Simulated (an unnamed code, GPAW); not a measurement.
An unnamed-code input for a self-consistent single point of Li3Au (P1, 4 atoms in the cell) (DFT, LDA (PW92), plane waves, PAW files made with PBE):

Input for the unnamed code:
```yaml
crystal:
  lattice:
    - [-2.02605000, 2.02605000, 3.80107000]
    - [2.02605000, -2.02605000, 3.80107000]
    - [2.02605000, 2.02605000, -3.80107000]
  atoms:
    - { symbol: Li, position_ang: [-0.00723300, 1.98308558, 1.94804077] }
    - { symbol: Li, position_ang: [2.03353625, 0.04111868, 1.83574576] }
    - { symbol: Li, position_ang: [-0.06845415, 0.03233778, 3.82707312] }
    - { symbol: Au, position_ang: [0.06820090, -0.03049205, -0.00871965] }
kpoints:
  mp_grid: { grid: [7, 7, 8] }
hamiltonian:
  xc: lda
  pseudopotentials: { paw: { folder: ./paw }, kind: paw }
scf:
  occupations: { method: gaussian, width: 0.1 eV }
output:
  forces: true
  eigenvalues: true
  stress: true
```

Task: Translate this input to GPAW.

Result: One input that does it (others would too):

```python
from ase import Atoms
from ase.units import GPa
from gpaw import GPAW, PW

atoms = Atoms(['Li', 'Li', 'Li', 'Au'],
              cell=[[-2.026050, 2.026050, 3.801070],
                    [2.026050, -2.026050, 3.801070],
                    [2.026050, 2.026050, -3.801070]],
              positions=[[-0.007233, 1.983086, 1.948041],
                         [2.033536, 0.041119, 1.835746],
                         [-0.068454, 0.032338, 3.827073],
                         [0.068201, -0.030492, -0.008720]],
              pbc=True)

calc = GPAW(mode=PW(550),
            xc='LDA',
            kpts={'size': (7, 7, 8), 'gamma': True},
            occupations={'name': 'methfessel-paxton', 'width': 0.1, 'order': 0},
            nbands=-8,
            convergence={'density': 1e-05, 'energy': 1e-05},
            symmetry={'symmorphic': False, 'tolerance': 0.0005},
            maxiter=120,
            txt='-')

atoms.calc = calc

energy = atoms.get_potential_energy()
print('Energy (eV):', round(energy, 6))
forces = atoms.get_forces()
print('Forces (eV/Ang):')
print(forces.round(5))
stress = atoms.get_stress()
print('Stress (GPa, Voigt):', (stress / GPa).round(4))
```

Basis, cutoffs, solver keys and any potentials are the target program's own. This input uses DFT LDA (Perdew-Wang 92), plane waves, GPAW PAW datasets LDA (gpaw-data 1.0.1). LDA parametrisations can differ slightly between programs.

The starting cell comes from a database of computed structures (which also holds hypothetical and non-ambient phases and stackings), without a prior relaxation at this level. Its atoms were displaced at random from the sites of space group no. 139.
